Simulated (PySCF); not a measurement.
Precursor series Nb OH-NH2. All species are isolated molecules in the gas phase. One relaxed conformer stands for each flexible species; it need not be the lowest. In the def2 sets, heavy atoms carry core potentials. All members: neutral, multiplicity 1. Level: B3LYP-D3(BJ)/def2-TZVP // PBE-D3(BJ)/def2-SVP (PySCF), beside PBE-D3(BJ)/def2-TZVP // PBE-D3(BJ)/def2-SVP (PySCF) at the same geometries. B3LYP has the VWN-RPA correlation part, as in Gaussian.  Orbital energies are measured against the vacuum level.

| species | LUMO, PBE (eV) | LUMO, B3LYP-D3(BJ) (eV) |
|---|---|---|
| [Nb(OH)5] | -2.52 | -1.99 |
| [Nb(OH)4(NH2)] | -2.36 | -1.81 |
| [Nb(OH)3(NH2)2] | -2.20 | -1.62 |
| [Nb(OH)2(NH2)3] | -2.01 | -1.40 |
| [Nb(NH2)5] | -1.72 | -1.16 |
| [Nb(OH)(NH2)4] | -1.69 | withheld |

Task: Fit y = a + b·x, y being the LUMO at the first level, to the 5 complete rows by least squares, with x = the PBE value in eV. Give a, b and the rms residual, and predict the withheld value.

Result: Means of the 5 rows: x̄ = -2.162, ȳ = -1.596 eV. Σ(x − x̄)² = 0.38728 and Σ(x − x̄)(y − ȳ) = 0.40684, so b = 1.051 and a = ȳ − b·x̄ = 0.676 eV. The rms residual is 0.023 eV. At x = -1.69 the line gives -1.10 eV, outside the range of the fitted rows. The run for [Nb(OH)(NH2)4] gave -1.12 eV, so the line is off by 0.02 eV, within twice the rms residual.

Codes: PySCF.
